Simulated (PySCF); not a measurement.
Gas-phase reaction: 2 N + Si2H6 ⇌ 2 H2SiNH

Method: PySCF energies plus ideal-gas RRHO corrections (1 bar). † marks an energy on the PBE0/def2-TZVP geometry and frequencies; other levels use their own. MP2 and CCSD(T) freeze the core. 6-31G* has spherical d functions here. Open shells (unrestricted): N (multiplicity 4); the rest are closed-shell singlets. B3LYP is the form with VWN-RPA correlation. H2SiNH: computed as isolated molecules; such fragments, hydroxides, amides, oligomers or adducts are transient or little studied in the gas. MP2 isn't extrapolated to the basis-set limit. CCSD(T) isn't extrapolated to the basis-set limit. Warning, large T1 diagnostic: H2SiNH (CCSD(T)/def2-SVP†).

```tsv
level	ΔH°(298 K), kJ
B3LYP/6-31G*	…
B3LYP/def2-TZVP†	…
BLYP/def2-TZVP†	-760
CCSD(T)/def2-SVP†	…
CCSD(T)/def2-TZVPP†	-623
HF/6-31G*	-46
MP2/def2-TZVPP†	-694
PBE0/def2-QZVP†	-680
PBE0/def2-TZVP	-667
r2SCAN/def2-TZVP†	…
```

**Question.** What belongs in the gaps?

**Answer.** 
- B3LYP/6-31G*, ΔH°(298 K), kJ: -631
- B3LYP/def2-TZVP†, ΔH°(298 K), kJ: -698
- CCSD(T)/def2-SVP†, ΔH°(298 K), kJ: -536
- r2SCAN/def2-TZVP†, ΔH°(298 K), kJ: -662
